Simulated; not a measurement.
Potential energy curve for NaH, singlet.

Levels: RKS-PBE = unnamed code with restricted PBE/cc-pVTZ; UKS-PBE = unnamed code with unrestricted PBE/cc-pVTZ; UKS-PBE0 = unrestricted PBE0/cc-pVTZ; FCI = full CI/cc-pVTZ, frozen core.

Energies relative to the lowest point of each curve near equilibrium, in kcal/mol; the last columns give the error against full CI:

| R / Å | RKS-PBE | UKS-PBE | UKS-PBE0 | FCI | RKS-PBE − FCI | UKS-PBE − FCI | UKS-PBE0 − FCI |
|---|---|---|---|---|---|---|---|
| 1.41 | 22.7 | 22.7 | 23.0 | 25.9 | -3.2 | -3.2 | -2.9 |
| 1.53 | 11.0 | 11.0 | 11.1 | 13.0 | -1.9 | -1.9 | -1.9 |
| 1.63 | 5.2 | 5.2 | 5.2 | 6.4 | -1.2 | -1.2 | -1.2 |
| 1.67 | 3.6 | 3.6 | 3.6 | 4.5 | -0.9 | -0.9 | -1.0 |
| 1.74 | 1.6 | 1.6 | 1.5 | 2.2 | -0.6 | -0.6 | -0.6 |
| 1.81 | 0.5 | 0.5 | 0.4 | 0.8 | -0.3 | -0.3 | -0.3 |
| 1.89 | 0.0 | 0.0 | 0.0 | 0.1 | -0.1 | -0.1 | -0.1 |
| 1.92 | 0.0 | 0.0 | 0.0 | 0.0 | 0.0 | 0.0 | 0.0 |
| 2.00 | 0.5 | 0.5 | 0.6 | 0.3 | 0.2 | 0.2 | 0.3 |
| 2.08 | 1.4 | 1.4 | 1.6 | 1.1 | 0.3 | 0.3 | 0.5 |
| 2.23 | 4.1 | 4.1 | 4.5 | 3.6 | 0.5 | 0.5 | 0.8 |
| 2.37 | 7.2 | 7.2 | 7.9 | 6.7 | 0.5 | 0.5 | 1.1 |
| 2.58 | 12.5 | 12.5 | 13.6 | 12.0 | 0.5 | 0.5 | 1.5 |
| 2.84 | 19.2 | 19.2 | 20.8 | 18.8 | 0.4 | 0.4 | 1.9 |
| 3.12 | 25.9 | 25.5 | 27.0 | 25.6 | 0.3 | -0.1 | 1.4 |
| 3.45 | 32.9 | 31.1 | 32.3 | 32.3 | 0.6 | -1.2 | 0.0 |
| 3.74 | 38.0 | 34.6 | 35.5 | 36.6 | 1.4 | -2.0 | -1.1 |
| 4.23 | 44.8 | 38.5 | 38.7 | 40.9 | 3.9 | -2.4 | -2.2 |
| 4.65 | 49.1 | 40.5 | 39.9 | 42.5 | 6.6 | -2.1 | -2.6 |
| 5.17 | 53.0 | 41.9 | 40.3 | 43.4 | 9.6 | -1.5 | -3.1 |
| 5.64 | 55.4 | 42.0 | 40.3 | 43.6 | 11.8 | -1.6 | -3.3 |
| 6.65 | 58.4 | 42.1 | 40.4 | 43.8 | 14.7 | -1.7 | -3.4 |
| 7.61 | 59.8 | 42.1 | 40.4 | 43.8 | 16.1 | -1.7 | -3.4 |

RKS-PBE is furthest from FCI at 7.61 (16.1 kcal/mol, above); its mean absolute error over the points is 3.3 kcal/mol.

UKS-PBE is furthest from FCI at 1.41 (-3.2 kcal/mol, below); its mean absolute error over the points is 1.1 kcal/mol.

UKS-PBE0 is furthest from FCI at 7.61 (-3.4 kcal/mol, below); its mean absolute error over the points is 1.5 kcal/mol.

The restricted form behind RKS-PBE keeps the bonding electrons paired and can't separate into open-shell fragments. The unrestricted determinant behind UKS-PBE is spin-contaminated at 3.12 to 7.61 Å (<S²> up to 1.0, against 0.00 for a pure singlet). The unrestricted determinant behind UKS-PBE0 is spin-contaminated at 2.84 to 7.61 Å (<S²> up to 1.0, against 0.00 for a pure singlet).
